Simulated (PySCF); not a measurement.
Gas-phase reaction: TiCl4 + O + 2 H = TiCl4.H2O

Method: PySCF energies plus ideal-gas RRHO corrections (1 bar). † marks an energy on the PBE0/def2-TZVP geometry and frequencies; other levels use their own. MP2 freezes the core. Open shells (unrestricted): O (multiplicity 3, electronic degeneracy 9), H (multiplicity 2); the rest are closed-shell singlets. Spin-orbit splitting is ignored; it lowers the true energy and changes the entropy of O. Adducts (TiCl4.H2O) have no counterpoise correction, and HF, PBE, BLYP, B3LYP and PBE0 lack dispersion. TiCl4.H2O: computed as isolated molecules; such fragments, hydroxides, amides, oligomers or adducts are transient or little studied in the gas. MP2 isn't extrapolated to the basis-set limit; its ΔH°(298 K) is -900.7 kJ in def2-SVP and -943.2 kJ in def2-TZVPP. The harmonic model lacks anharmonicity and excited electronic states, which grow with temperature; levels with a mode under 35 cm⁻¹ are left out. Soft modes under 120 cm⁻¹ make the harmonic entropy rough for TiCl4, TiCl4.H2O.

```json
[
 {"level": "HF/def2-TZVP†", "ΔE electronic, kJ": "-661", "ΔH°(298 K), kJ": "-607", "ΔS°(298 K), J/K": "-318", "ΔG°(1400 K), kJ": "-148"},
 {"level": "MP2/def2-SVP†", "ΔE electronic, kJ": "-955", "ΔH°(298 K), kJ": "-901", "ΔS°(298 K), J/K": "-318", "ΔG°(1400 K), kJ": "-442"},
 {"level": "PBE/def2-SVP", "ΔE electronic, kJ": "-1008", "ΔH°(298 K), kJ": "-956", "ΔS°(298 K), J/K": "-321", "ΔG°(1400 K), kJ": "-492"},
 {"level": "PBE/def2-TZVP†", "ΔE electronic, kJ": "-997", "ΔH°(298 K), kJ": "-943", "ΔS°(298 K), J/K": "-318", "ΔG°(1400 K), kJ": "-484"},
 {"level": "PBE0/def2-QZVP†", "ΔE electronic, kJ": "-978", "ΔH°(298 K), kJ": "-924", "ΔS°(298 K), J/K": "-318", "ΔG°(1400 K), kJ": "-465"},
 {"level": "PBE0/def2-SVP†", "ΔE electronic, kJ": "-980", "ΔH°(298 K), kJ": "-926", "ΔS°(298 K), J/K": "-318", "ΔG°(1400 K), kJ": "-467"},
 {"level": "LDA/def2-TZVP†", "ΔE electronic, kJ": "-1167", "ΔH°(298 K), kJ": "-1113", "ΔS°(298 K), J/K": "-318", "ΔG°(1400 K), kJ": "-654"},
 {"level": "ωB97X-V/def2-TZVP†", "ΔE electronic, kJ": "-991", "ΔH°(298 K), kJ": "-937", "ΔS°(298 K), J/K": "-318", "ΔG°(1400 K), kJ": "-478"}
]
```
ΔH° is lowest at LDA/def2-TZVP† and highest at HF/def2-TZVP†. No reference value is set beside these.
